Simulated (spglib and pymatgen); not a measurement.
```cif
data_F4Fe4O12Se4
_chemical_formula_sum 'Fe4 Se4 O12 F4'
_space_group_name_H-M_alt 'P21/c'
_space_group_IT_number 14
_space_group_name_Hall '-P 2ybc'
_cell_length_a 5.05116
_cell_length_b 5.27529
_cell_length_c 12.51793
_cell_angle_alpha 90.000
_cell_angle_beta 105.822
_cell_angle_gamma 90.000
loop_
_space_group_symop_operation_xyz
  'x, y, z'
  '-x, -y, -z'
  '-x, y+1/2, -z+1/2'
  'x, -y+1/2, z+1/2'
loop_
_atom_site_label
_atom_site_type_symbol
_atom_site_symmetry_multiplicity
_atom_site_Wyckoff_symbol
_atom_site_fract_x
_atom_site_fract_y
_atom_site_fract_z
_atom_site_occupancy
Fe1 Fe 4 e 0.61422 0.25374 0.07137 1
Se1 Se 4 e 0.18109 0.85782 0.16623 1
O1 O 4 e 0.01951 0.62694 0.34621 1
O2 O 4 e 0.38644 0.93872 0.07543 1
O3 O 4 e 0.58466 0.42312 0.20852 1
F1 F 4 e 0.25943 0.06496 0.49043 1
```

Question: Which lines does a powder of this crystal give with Cu Kα radiation (λ = 1.54184 Å)?

Answer: Simulated powder pattern, Cu Kα, λ = 1.54184 Å (kinematic, ideal powder, no thermal factors, no anomalous dispersion; the 30 strongest lines at most, above 1 %, up to 2θ = 90°):

```csv
2θ (°),I/Imax (%),hkl
18.26,6.7,(100)
18.36,11,(011)
24.52,45,(-1 1 1)
24.91,100,(110)
26.32,31,(-1 1 2)
26.52,28,(102)
27.42,13,(111)
27.93,36,(013)
29.95,7.2,(-1 1 3)
30.36,38,(-1 0 4)
34.29,35,(014)
34.82,23,(021)
34.90,18,(-1 1 4)
35.88,16,(-2 0 2)
36.87,9.3,(113)
38.58,9.8,(-1 2 1)
39.81,7.9,(-1 2 2)
40.58,8.0,(121)
43.81,8.7,(202)
47.24,22,(212)
50.07,8.4,(-2 2 1)
50.26,11,(-2 2 2)
51.65,6.5,(-2 2 3)
53.57,15,(-2 1 6)
53.97,8.9,(106)
54.17,6.4,(-2 2 4)
55.38,7.1,(-1 3 1)
57.45,15,(-3 1 2)
59.31,6.9,(132)
70.28,7.1,(-3 2 5)
```

Coordinates from mp-1190442 of the Materials Project (computed, not measured). Analysis: spglib and pymatgen, 0.01 Å.
